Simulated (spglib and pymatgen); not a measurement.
Given:

```
CELL_PARAMETERS angstrom
      3.90758     0.00000     0.00000
      0.00000     9.82800     0.00000
     -1.26595     0.00000     7.95744
ATOMIC_POSITIONS crystal
  V  0.02043 0.00391 0.30444
  V  0.97957 0.99609 0.69556
  V  0.97957 0.50391 0.19556
  V  0.02043 0.49609 0.80444
  Se 0.19209 0.79050 0.03252
  Se 0.80791 0.20950 0.96748
  Se 0.80791 0.29050 0.46748
  Se 0.19209 0.70950 0.53252
  O  0.98243 0.87075 0.49678
  O  0.01757 0.12925 0.50322
  O  0.01757 0.37075 0.00322
  O  0.98243 0.62925 0.99678
  O  0.87199 0.16547 0.17431
  O  0.12801 0.83453 0.82569
  O  0.12801 0.66547 0.32569
  O  0.87199 0.33453 0.67431
  O  0.43910 0.99324 0.30448
  O  0.56090 0.00676 0.69552
  O  0.56090 0.49324 0.19552
  O  0.43910 0.50676 0.80448
  O  0.88313 0.88577 0.10353
  O  0.11687 0.11423 0.89647
  O  0.11687 0.38577 0.39647
  O  0.88313 0.61423 0.60353
```

### Question
Reduce this cell to its standard setting and name the space group.

### Answer
Monoclinic, point group 2/m, Pearson symbol mP24; the primitive cell holds 24 atoms. Sites, in one of the equivalent choices of origin:

Space group P2₁/c (No. 14); a = 3.9076 Å, b = 9.8280 Å, c = 8.0575 Å, α = 90.00°, β = 99.04°, γ = 90.00°

```tsv
atom	site	symmetry	x	y	z
V	4e	1	0.0204	0.0039	0.3044
Se	4e	1	0.1921	0.7905	0.0325
O	4e	1	0.0176	0.3708	0.0032
O	4e	1	0.1280	0.6655	0.3257
O	4e	1	0.5609	0.4932	0.1955
O	4e	1	0.1169	0.3858	0.3965
```

Structure: Materials Project mp-28619, relaxed with DFT. Worked out with spglib and pymatgen to 0.01 Å.
